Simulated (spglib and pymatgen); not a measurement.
```cif
data_K3O6Pr3
_chemical_formula_sum 'K3 Pr3 O6'
_space_group_name_H-M_alt 'R-3m :H'
_space_group_IT_number 166
_space_group_name_Hall '-R 3 2"'
_cell_length_a 3.65929
_cell_length_b 3.65929
_cell_length_c 18.70762
_cell_angle_alpha 90.000
_cell_angle_beta 90.000
_cell_angle_gamma 120.000
loop_
_atom_site_label
_atom_site_type_symbol
_atom_site_symmetry_multiplicity
_atom_site_Wyckoff_symbol
_atom_site_fract_x
_atom_site_fract_y
_atom_site_fract_z
_atom_site_occupancy
K1 K 3 a 0.00000 0.00000 0.00000 1
Pr1 Pr 3 b 0.00000 0.00000 0.50000 1
O1 O 6 c 0.00000 0.00000 0.23155 1
```

**Question.** Do the factor-group analysis of the Γ-point phonons.

**Answer.** Point group -3m, 4 atoms in the primitive cell, 12 modes. Γ = A1g + Eg + 3A2u + 3Eu. Acoustic: A2u + Eu. IR active: 2A2u + 2Eu. Raman active: A1g + Eg. Silent: none. (Labels as in phonopy's character tables, standard setting.)

**Question.** Which tensor components does the point group allow?

**Answer.** 
- Point group = -3m
- Centre of inversion = yes
- Chiral (Sohncke) group = no
- Spontaneous polarisation = forbidden
- Dielectric tensor = 2 independent; non-zero ε11, ε22, ε33
- Piezoelectric tensor = all zero
- Elastic tensor = 6 independent; non-zero C11, C12, C13, C14, C22, C23, C24, C33, C44, C55, C56, C66

(Cartesian frame: a along x, b in the xy plane; Voigt indices.)

The structure is the DFT-relaxed one (GGA, GGA+U or r2SCAN) of Materials Project entry mp-4519. By spglib and pymatgen, symprec 0.01 Å.
